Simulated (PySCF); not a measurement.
Gas-phase reaction: InBr3 + InH → 2 InBr + HBr

Computed with PySCF and rigid-rotor harmonic-oscillator thermochemistry at 1 bar. † marks an energy on the PBE0/def2-TZVP geometry and frequencies; other levels use their own. MP2 and CCSD(T) freeze the core. All species are closed-shell singlets. In: scalar-relativistic def2 core potential, no spin-orbit coupling. Br: all electrons, no relativistic terms. InH: computed as isolated molecules; such fragments, hydroxides, amides, oligomers or adducts are transient or little studied in the gas. MP2 isn't extrapolated to the basis-set limit. CCSD(T) isn't extrapolated to the basis-set limit.

```tsv
level	ΔH°(298 K), kJ
CCSD(T)/def2-SVP†	-42
M06-2X/def2-TZVP†	…
MP2/def2-SVP†	…
PBE/def2-SVP	…
r2SCAN/def2-TZVP†	-49
ωB97M-V/def2-TZVP†	-43
ωB97X-V/def2-TZVP†	-35
```

Some entries are withheld; supply them.


- M06-2X/def2-TZVP†, ΔH°(298 K), kJ: -41
- MP2/def2-SVP†, ΔH°(298 K), kJ: -28
- PBE/def2-SVP, ΔH°(298 K), kJ: -74
